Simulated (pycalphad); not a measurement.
Source of the numbers: pycalphad with the COST 507 light-alloy database (1999); pressure 1 atm. No gas phase is included, though pure Zn would boil below 927 °C. The data set is of 1999 and partly superseded. Amounts are mole fractions of atoms. Diffusion is slow at the low end, where real alloys seldom reach equilibrium.

Task: Give the equilibrium state of Cu-31.92Zn (wt.%) at 77 °C.

Result: FCC_A1, fraction 0.934, with 31.0 Zn wt.%; BCC_B2, fraction 0.066, with 44.3 Zn wt.%.

Task: Give the equilibrium state of Cu-31.92Zn (wt.%) at 927 °C.

Result: 
```
T = 1200.00 K, P = 101325 Pa, N = 1 mol of atoms
G = -75965 J/mol, H = 24203 J/mol, S = 83.47 J/(mol K)  (SER reference)
chemical potentials (J/mol): Cu -65427, Zn -99096
phase             fraction      x(Cu)      x(Zn)
LIQUID              0.6220     0.6674     0.3326
FCC_A1              0.3780     0.7192     0.2808
```

FCC_A1 is fcc; BCC_B2 is ordered bcc (B2).
